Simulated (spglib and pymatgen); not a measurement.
## Cs2TiCu3F12 in P2₁/c

```cif
data_Cs4Cu6F24Ti2
_chemical_formula_sum 'Cs4 Ti2 Cu6 F24'
_space_group_name_H-M_alt 'P21/c'
_space_group_IT_number 14
_space_group_name_Hall '-P 2ybc'
_cell_length_a 8.02958
_cell_length_b 7.08470
_cell_length_c 12.33409
_cell_angle_alpha 90.000
_cell_angle_beta 121.182
_cell_angle_gamma 90.000
loop_
_atom_site_label
_atom_site_type_symbol
_atom_site_symmetry_multiplicity
_atom_site_Wyckoff_symbol
_atom_site_fract_x
_atom_site_fract_y
_atom_site_fract_z
_atom_site_occupancy
Cs1 Cs 4 e 0.33750 0.99780 0.11340 1
Ti1 Ti 2 d 0.50000 0.00000 0.50000 1
Cu1 Cu 2 c 0.00000 0.00000 0.50000 1
Cu2 Cu 4 e 0.01120 0.72880 0.25800 1
F1 F 4 e 0.09130 0.67440 0.13840 1
F2 F 4 e 0.02840 0.28310 0.10350 1
F3 F 4 e 0.06220 0.47210 0.32040 1
F4 F 4 e 0.33610 0.14960 0.35560 1
F5 F 4 e 0.64200 0.27940 0.08520 1
F6 F 4 e 0.33640 0.45560 0.06650 1
```

Task: Do the factor-group analysis of the Γ-point phonons.

Result: Point group 2/m, 36 atoms in the primitive cell, 108 modes. Γ = 24Ag + 24Bg + 30Au + 30Bu. Acoustic: Au + 2Bu. IR active: 29Au + 28Bu. Raman active: 24Ag + 24Bg. Silent: none. (Labels as in phonopy's character tables, standard setting.)

Coordinates from mp-1195388 of the Materials Project (computed, not measured). Worked out with spglib and pymatgen to 0.01 Å.
